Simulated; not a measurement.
Worked example: self-consistent single point of Cs₂RbYCl₆ (Fm-3m, 10 atoms in the cell) in the unnamed code.

Level of theory: HSE06, default PAW files made with PBE (plane waves; the unnamed code).

```xyz
10
Lattice="0.0000 5.7871 5.7871 5.7871 0.0000 5.7871 5.7871 5.7871 0.0000" Properties=species:S:1:pos:R:3 pbc="T T T"
Cs     8.6807     8.6807     8.6807
Cs     2.8936     2.8936     2.8936
Rb     5.7871     5.7871     5.7871
Y      0.0000     0.0000     0.0000
Cl     2.6452     5.7871     5.7871
Cl     8.9291     5.7871     5.7871
Cl     5.7871     2.6452     5.7871
Cl     5.7871     8.9291     5.7871
Cl     5.7871     5.7871     2.6452
Cl     5.7871     5.7871     8.9291
```

Reference input (self-consistent single point, DFT, PBE0, plane waves, default PAW files made with PBE): basis.ecutwfc = 30.9 Ry; kpoints.mp_grid.grid = 3 3 3; hamiltonian.xc = pbe0; hamiltonian.pseudopotentials = {kind: paw} (the program's default PAW files); scf.occupations.method = gaussian; scf.occupations.width = 0.0007 Ry. This run's input differs from it in these lines:

Input for the unnamed code:
```diff
@@ -21,3 +21,3 @@
 hamiltonian:
-  xc: pbe0
+  xc: hse06
   pseudopotentials: { kind: paw }
```

Output (repeated stretches shortened):

```
   [... inner SCF lines left out ...]
SCF 1 stopped early in 3 iterations: F = -24956.187611 eV  dr2 = 5.40e-5
Functional: x = pbe(κ = 0.804, μ = 0.2195149727645171) + 0.25 (exact − pbe) at short range (hse, ω = 0.20786987370883472 Å⁻¹), c = pbe(β = 0.06672455060314922); HSE06 as pw.x's `hse` composes it (authors' and Libxc's form: `xc: wpbeh`)
Exchange kernel: α = 0.2500, screened, ω = 0.2079 Å⁻¹, Wigner–Seitz truncation, v(0) = 1046.7198 eV·Å³, q-mesh 3×3×3, nearest image of the exchange supercell L = 24.55 Å, pair-density grid 30×30×30, without the augmentation charges, whose exchange [...]
SCF 2 stopped early in 7 iterations: F = -24975.815909 eV  dr2 = 1.22e-6
hybrid outer 1: dexx = +1.383e-2 eV, tail = 2.01e-5 eV
Exchange kernel: α = 0.2500, screened, ω = 0.2079 Å⁻¹, Wigner–Seitz truncation, v(0) = 1046.7198 eV·Å³, q-mesh 3×3×3, nearest image of the exchange supercell L = 24.55 Å, pair-density grid 30×30×30, without the augmentation charges, whose exchange [...]
SCF 3 converged in 3 iterations: F = -24975.815953 eV  dr2 = 5.49e-9
hybrid outer 2: dexx = +3.951e-7 eV, tail = 1.95e-8 eV, Δε = 1.15e-3 eV (about 3.53e-5 eV left of the loop's levels), ΔF = 7.38e-3 eV/Å (tail 7.30e-4)
solve of the band table under the exchange operator …
hybrid SCF converged: 2 outer / 10 inner (+3 warm-up), last move |dexx| = 3.95e-7 eV, tail = 1.95e-8 eV
Stability not checked (fock_operator)
Free energy (F): -24975.815953 eV
Frozen-core exchange: fock
Internal energy: -24975.815953 eV  (E = F + TS)
E sigma→0 (E₀):  -24975.815953 eV
Fermi energy:    3.064413 eV
--- Forces (eV/Å), atoms counted from 1 ---
   [... lines left out ...]
  atom  10  Cl     0.00000000    -0.00000000     0.11745481
--- Stress (GPa, compression-positive) ---
       -0.424446       0.000000      -0.000000
        0.000000      -0.424446      -0.000000
       -0.000000      -0.000000      -0.424446
  P = ⅓ Tr σ = -0.4244 GPa (-4.244 kbar)
  The stress holds the Pulay correction. Without it, at fixed plane waves, as pw.x and ABINIT print it: P = -0.4256 GPa
```

The run converged, with 13 iterations in all over 3 SCF loops. Against the reference run the pressure moves little (-0.44 to -0.42 GPa), the largest force moves little (0.119 to 0.117 eV/Å) and the gap on the mesh goes from 6.960 to 6.216 eV.

The starting cell comes from a database of computed structures (which also holds hypothetical and non-ambient phases and stackings), without a prior relaxation at this level. The unnamed code's pressure includes its estimate of the finite-basis (Pulay) stress.

Cost on one core of a shared machine: roughly 3 min.
